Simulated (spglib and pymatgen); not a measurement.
**LaYAl4 structure problem**

LaYAl$_{4}$: cubic, a = 8.0226 Å, b = 8.0226 Å, c = 8.0226 Å, α = 90.00°, β = 90.00°, γ = 90.00°.

Question: Compute d for (-1 2 0) and (102) and their interplanar angle.

Answer: d(-1 2 0) = 3.588 Å, d(102) = 3.588 Å, angle between normals 101.5°; both lie in the zone [2 1 -1].

Question: Compute d for (-1 3 -2) and (3 2 -1) and their interplanar angle.

Answer: d(-1 3 -2) = 2.144 Å, d(3 2 -1) = 2.144 Å, angle between normals 69.1°; both lie in the zone [1 -7 -11].

Question: Compute d for (123) and (233) and their interplanar angle.

Answer: d(123) = 2.144 Å, d(233) = 1.710 Å, angle between normals 14.4°; both lie in the zone [-3 3 -1].

Structure: Materials Project mp-1222683, relaxed with DFT. (spglib and pymatgen; tolerance 0.01 Å.)
